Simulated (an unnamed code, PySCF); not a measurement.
Spin states of F2Mo (SMILES [F][Mo][F]), each relaxed with B3LYP-D3(BJ)/def2-TZVP.
State 1 (charge 0, multiplicity 5):
```xyz
3

Mo     0.37010     0.23768     0.15498
F     -0.41404     1.19488    -1.26291
F      0.01077    -1.38508     1.03762
```
State 2 (charge 0, multiplicity 1):
```xyz
3

Mo     0.264     0.176     0.105
F     -0.363     1.234    -1.246
F      0.066    -1.362     1.070
```

Singlets are restricted, other states unrestricted; no spin–orbit coupling, no relativity up to Kr; see below for the cores. The largest T1 diagnostic is 0.027.

Correlated levels freeze the inner cores; with def2 sets outer-core shells near the valence are correlated too. CBS(a, b) extrapolates the correlation energy as X⁻³ and adds the Hartree–Fock energy of set b.

Programs: unnamed code (Gaussian orbitals); PySCF for the dispersion terms.  In def2 rows elements past Kr take small-core potentials, without spin–orbit coupling.

PBE/def2-TZVPP gives 183.6 kJ/mol for the energy of the multiplicity-1 state less that of the multiplicity-5 state.

Q: Predict the shift from PBE, with its sign, for: PBE-D3(BJ)/def2-TZVPP, r2SCAN/def2-TZVPP, B3LYP/def2-TZVPP, wB97M-V/def2-TZVPP, B2PLYP/def2-TZVPP, CCSD(T)/CBS(def2-SVP, def2-TZVPP).

A: PBE-D3(BJ)/def2-TZVPP 0.0; r2SCAN/def2-TZVPP 49.1; B3LYP/def2-TZVPP -16.2; wB97M-V/def2-TZVPP -20.6; B2PLYP/def2-TZVPP -9.6; CCSD(T)/CBS(def2-SVP, def2-TZVPP) -7.0 kJ/mol. 2 of 6 lie above PBE; the widest gap is to r2SCAN/def2-TZVPP.

Doubts at one or more of the structures used: a restricted determinant that unrestricted orbitals would lower (B2PLYP/def2-TZVPP, CCSD(T)/CBS(def2-SVP, def2-TZVPP)).

The unnamed code is a program for electronic structure.
